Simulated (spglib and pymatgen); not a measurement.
Simulated powder pattern, Fe Kα, λ = 1.93735 Å (kinematic, ideal powder, no thermal factors, no anomalous dispersion; the 14 strongest lines at most, above 1 %, up to 2θ = 90°):

```csv
2θ (°),I/Imax (%)
33.88,100
39.95,2.8
41.81,4.9
48.67,30
53.36,3.2
60.62,36
64.72,1.1
71.28,18
81.31,21
```

**Question.** Pick the candidate that matches the pattern.
A) Cs3GaF6, Fm-3m (No. 225), a = b = c = 9.4036 Å, α = β = γ = 90.00°
B) Cs2CaF4, I4/mmm (No. 139), a = b = 4.4985 Å, c = 14.8330 Å, α = β = γ = 90.00°
C) CsBrF, I4/mmm (No. 139), a = b = 4.3091 Å, c = 19.9457 Å, α = β = γ = 90.00°
D) Cs2MnF4, I4/mmm (No. 139), a = b = 4.3328 Å, c = 14.6372 Å, α = β = γ = 90.00°

**Answer.** A, Cs3GaF6, Fm-3m (No. 225), a = b = c = 9.4036 Å, α = β = γ = 90.00°

Other candidates: Cs2MnF4, DFT-relaxed, Materials Project mp-1206528; Cs2CaF4, DFT-relaxed, Materials Project mp-15157; CsBrF, DFT-relaxed, Materials Project mp-22935.

The structure is the DFT-relaxed one (GGA, GGA+U or r2SCAN) of Materials Project entry mp-1113117. (spglib and pymatgen; tolerance 0.01 Å.)
